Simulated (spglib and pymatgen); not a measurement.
Simulated powder pattern, Cu Kα1, λ = 1.54056 Å (kinematic, ideal powder, no thermal factors, no anomalous dispersion; the 14 strongest lines at most, above 1 %, up to 2θ = 90°):

| 2θ (°) | I/Imax (%) |
|---|---|
| 14.74 | 42 |
| 20.98 | 41 |
| 29.85 | 46 |
| 42.41 | 61 |
| 42.57 | 81 |
| 42.66 | 57 |
| 42.70 | 65 |
| 42.74 | 79 |
| 42.81 | 50 |
| 47.78 | 29 |
| 48.08 | 100 |
| 61.76 | 23 |
| 62.01 | 26 |
| 77.81 | 21 |

Q: To which candidate does the pattern belong?
A) Zr6Al2Fe, P-62m (No. 189), a = b = 7.9446 Å, c = 3.3119 Å, α = β = 90.00°, γ = 120.00°
B) ZrAl5Cu7, Imm2 (No. 44), a = 4.8698 Å, b = 8.4622 Å, c = 8.5180 Å, α = β = γ = 90.00°
C) ZrCu4Ag, F-43m (No. 216), a = b = c = 6.9297 Å, α = β = γ = 90.00°
D) ZrCuGe2, P4/nmm, origin choice 1 (No. 129), a = b = 3.7876 Å, c = 9.1829 Å, α = β = γ = 90.00°

A: B, ZrAl5Cu7, Imm2 (No. 44), a = 4.8698 Å, b = 8.4622 Å, c = 8.5180 Å, α = β = γ = 90.00°

Other candidates: ZrCuGe2, DFT-relaxed, Materials Project mp-1095201; Zr6Al2Fe, DFT-relaxed, Materials Project mp-11038; ZrCu4Ag, DFT-relaxed, Materials Project mp-1070869.

The structure is the DFT-relaxed one (GGA, GGA+U or r2SCAN) of Materials Project entry mp-1215338. Analysis: spglib and pymatgen, 0.01 Å.
